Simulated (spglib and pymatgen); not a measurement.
An unreduced description of a crystal follows.

```cif
data_CoDy2Ge6
_chemical_formula_sum 'Co1 Dy2 Ge6'
_space_group_name_H-M_alt 'P 1'
_space_group_IT_number 1
_cell_length_a 11.62226
_cell_length_b 11.62226
_cell_length_c 21.78744
_cell_angle_alpha 147.076
_cell_angle_beta 14.080
_cell_angle_gamma 134.101
loop_
_space_group_symop_operation_xyz
  'x, y, z'
loop_
_atom_site_label
_atom_site_type_symbol
_atom_site_fract_x
_atom_site_fract_y
_atom_site_fract_z
_atom_site_occupancy
Co1 Co 0.41181 0.41110 0.25111 1
Dy1 Dy 0.13491 0.68800 0.75111 1
Dy2 Dy 0.47051 0.35240 0.75111 1
Ge1 Ge 0.73991 0.08300 0.75111 1
Ge2 Ge 0.85711 0.96580 0.75111 1
Ge3 Ge 0.51821 0.30470 0.25111 1
Ge4 Ge 0.73821 0.08470 0.25111 1
Ge5 Ge 0.85601 0.96690 0.25111 1
Ge6 Ge 0.09351 0.72940 0.25111 1
```

Problem. Find the space group, the conventional cell and the occupied Wyckoff positions.

Solution. Orthorhombic, point group mm2, Pearson symbol oS18; the primitive cell holds 9 atoms. Sites, in one of the equivalent choices of origin:

Space group Amm2 (No. 38); a = 4.066 Å, b = 4.003 Å, c = 21.405 Å, α = 90.00°, β = 90.00°, γ = 90.00°

```csv
atom,site,symmetry,x,y,z
Dy,2b,mm2,0.5000,0.5000,0.7221
Dy,2b,mm2,0.5000,0.5000,0.3865
Co,2a,mm2,0.0000,0.0000,0.4452
Ge,2b,mm2,0.5000,0.5000,0.9999
Ge,2b,mm2,0.5000,0.5000,0.1171
Ge,2a,mm2,0.0000,0.0000,0.0010
Ge,2a,mm2,0.0000,0.0000,0.1188
Ge,2a,mm2,0.0000,0.0000,0.3388
Ge,2a,mm2,0.0000,0.0000,0.7635
```

Structure: Materials Project mp-1206031, relaxed with DFT. By spglib and pymatgen, symprec 0.01 Å.
